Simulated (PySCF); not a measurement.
Zn(SMe)(SiH3) (CH6SSiZn), SMILES [SiH3][Zn][S]C. Atoms are numbered in the order given.

```xyz
10

Zn     0.2779     0.1104     0.1364
S     -0.1887    -0.5405    -1.8915
C     -1.9589    -0.9519    -1.6690
H     -2.1090    -1.7579    -0.9356
H     -2.3359    -1.3050    -2.6395
H     -2.5552    -0.0758    -1.3743
Si     0.7699     0.8061     2.3290
H      0.1746    -0.1177     3.3444
H      0.2369     2.1753     2.6100
H      2.2450     0.8439     2.5750
```

Geometry optimised at ωB97X-D3(BJ)/def2-SVP. The structure was generated by enumeration; whether it is a known compound was not checked. One conformer was computed; it need not be the lowest.

Computed with C-PCM-PBE0/def2-SVP (PySCF).

The values are the electrostatic part of the solvation free energy, E(continuum) − E(gas) at the gas-phase geometry, in a cavity of scaled van der Waals radii (PySCF's table); cavitation and dispersion terms are not included. A continuum can't describe solvent molecules that bind to the metal. In vacuum the orbital gap is 5.94 eV. The dipole moment in vacuum is 1.35 D.

| solvent | ε | ΔG(elec) (kcal/mol) | dipole (D) | gap (eV) |
|---|---|---|---|---|
| water | 78.36 | -12.6 | 1.73 | 6.61 |
| methanol | 32.61 | -12.3 | 1.72 | 6.59 |
| dichloromethane | 8.93 | -11.0 | 1.69 | 6.53 |
